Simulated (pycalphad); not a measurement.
Effect of Cu content in Y-Cu

Source of the numbers: pycalphad with the COST 507 light-alloy database (1999); pressure 1 atm. The data set is of 1999 and partly superseded. Amounts are mole fractions of atoms.

One of these alloys has its liquidus at 1159 K, its solidus at 1113 K, and holds CU2Y_R 0.85, CUY 0.15 at 920 K. Which?
(A) Y-32.05Cu (at.%)
(B) Y-16.03Cu (at.%)
(C) Y-64.1Cu (at.%)
(D) Y-96.15Cu (at.%)

C, Y-64.1Cu (at.%). The others: Y-16.03Cu (at.%), liquidus 1612, solidus 1070; Y-32.05Cu (at.%), liquidus 1242, solidus 1070; Y-96.15Cu (at.%), liquidus 1297, solidus 1153

Database names, with the compositions (at.%) that they take in these runs: CUY: Y 50 Cu 50; CU2Y_R: Cu 67 Y 33.
